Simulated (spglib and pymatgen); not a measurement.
Space group Pnma (No. 62); a = 12.697 Å, b = 7.426 Å, c = 5.936 Å, α = β = γ = 90.00°

| atom | site | symmetry | x | y | z |
|---|---|---|---|---|---|
| Mn | 4c | .m. | 0.2312 | 0.2500 | 0.5083 |
| Mn | 4a | -1 | 0.0000 | 0.0000 | 0.0000 |
| Si | 4c | .m. | 0.4101 | 0.2500 | 0.0924 |
| S | 8d | 1 | 0.3334 | 0.0242 | 0.2451 |
| S | 4c | .m. | 0.0923 | 0.7500 | 0.2379 |
| S | 4c | .m. | 0.0649 | 0.2500 | 0.2631 |

Primitive lattice vectors (Å):
```
12.6974   0.0000   0.0000
 0.0000   7.4262   0.0000
 0.0000   0.0000   5.9359
```

Question: Compute the reciprocal basis b1, b2, b3 (a_i·b_j = 2π δ_ij).

Answer: rows in 1/Å:
```
0.4948  0.0000  0.0000
0.0000  0.8461  0.0000
0.0000  0.0000  1.0585
```

Zone volume 0.4432 Å⁻³.

Question: How many irreducible k-points remain of a Γ-centred 2×3×4 mesh, with time reversal?

Answer: 12 of 24.

Coordinates from mp-5056 of the Materials Project (computed, not measured). Worked out with spglib and pymatgen to 0.01 Å.
